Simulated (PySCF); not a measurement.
C₂HF₄, charge +1, multiplicity 1.

```xyz
7

F      1.3704     0.0477     1.0561
C      0.7314    -0.0506     0.0000
F      1.3704     0.0477    -1.0561
C     -0.7963    -0.3586     0.0000
F     -1.2990     0.1703     1.1024
F     -1.2990     0.1703    -1.1024
H     -0.8945    -1.4694     0.0000
```
Charge +1, spin multiplicity 1.

The structure is a stationary point at B3LYP-D3(BJ)/def2-SVP. The multiplicity is an assumed one; other spin states were not compared. The isomer is the one that the SMILES or the coordinates give; other isomers of the formula were not compared. The values are those of a single conformer.

Computed with PBE0/pcSseg-1 run with PySCF. Non-relativistic, no solvent.

Computed absolute GIAO shielding of each atom: isotropic value and principal components (ppm):
```tsv
atom	σ(iso)	σ11	σ22	σ33	span
F1	24.3	-275.6	23.4	325.0	600.5
C2	-30.0	-122.8	-23.4	56.3	179.1
F3	24.3	-275.6	23.4	325.0	600.5
C4	70.2	50.4	79.8	80.3	29.9
F5	307.9	190.9	329.5	403.2	212.2
F6	307.9	190.9	329.5	403.2	212.2
H7	24.1	20.9	23.7	27.7	6.8
```
